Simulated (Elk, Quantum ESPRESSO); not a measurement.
A Quantum ESPRESSO input for a self-consistent single point of Y₃GaC (P1, 5 atoms in the cell) (DFT, PBEsol, plane waves, GBRV 1.5 ultrasoft (PBESOL) pseudopotentials):

```fortran
&CONTROL
  calculation = 'scf',
  prefix = 'pwscf',
  outdir = './tmp',
  pseudo_dir = './',
  tprnfor = .true.,
  tstress = .true.,
/
&SYSTEM
  ibrav = 0,
  nat = 5,
  ntyp = 3,
  ecutwfc = 50,
  ecutrho = 400,
  occupations = 'smearing',
  smearing = 'fermi-dirac',
  degauss = 0.0073499,
/
&ELECTRONS
  conv_thr = 1.0d-10,
/
ATOMIC_SPECIES
Y     88.9058  y_pbesol_v1.4.uspp.F.UPF
Ga    69.7230  ga_pbesol_v1.4.uspp.F.UPF
C     12.0110  c_pbesol_v1.2.uspp.F.UPF
CELL_PARAMETERS {angstrom}
   4.8542900000     0.0000000000     0.0000000000
   0.0000000000     4.8542900000     0.0000000000
   0.0000000000     0.0000000000     4.8542900000
ATOMIC_POSITIONS {crystal}
Y     0.5027350000    0.0049010000    0.4979010000
Y    -0.0120680000    0.4869480000    0.4829550000
Y     0.4901800000    0.5111890000   -0.0056830000
Ga    0.0071850000   -0.0111240000    0.0103640000
C     0.5119680000    0.5080860000    0.5144630000
K_POINTS {automatic}
4 4 4  0 0 0
```

Question: Write the same calculation as an input for Elk.

Answer: One input that does it (others would too):

```
tasks
  0

xctype
  22

rgkmax
  7.5

gmaxvr
  16.0

nxlo
  2

lorbcnd
  .true.

rmtscf
  0.93

lmaxi
  2

swidth
  0.00367493

maxscl
  100

scale
  9.17327863

avec
    1.0000000000    0.0000000000    0.0000000000
    0.0000000000    1.0000000000    0.0000000000
    0.0000000000    0.0000000000    1.0000000000

atoms
  3
  'Y.in'
  3
  0.5027350000  0.0049010000  0.4979010000    0.0 0.0 0.0
  -0.0120680000  0.4869480000  0.4829550000    0.0 0.0 0.0
  0.4901800000  0.5111890000  -0.0056830000    0.0 0.0 0.0
  'Ga.in'
  1
  0.0071850000  -0.0111240000  0.0103640000    0.0 0.0 0.0
  'C.in'
  1
  0.5119680000  0.5080860000  0.5144630000    0.0 0.0 0.0

ngridk
  4 4 4
```

Basis settings and potentials, where a program has them, do not carry over. This input uses DFT, PBEsol, all-electron FP-LAPW, Elk's shipped species files, APW+lo basis with extra local orbitals.

The starting cell comes from a database of computed structures (which also holds hypothetical and non-ambient phases and stackings), without a prior relaxation at this level. Its atoms were displaced at random from the sites of space group no. 221.
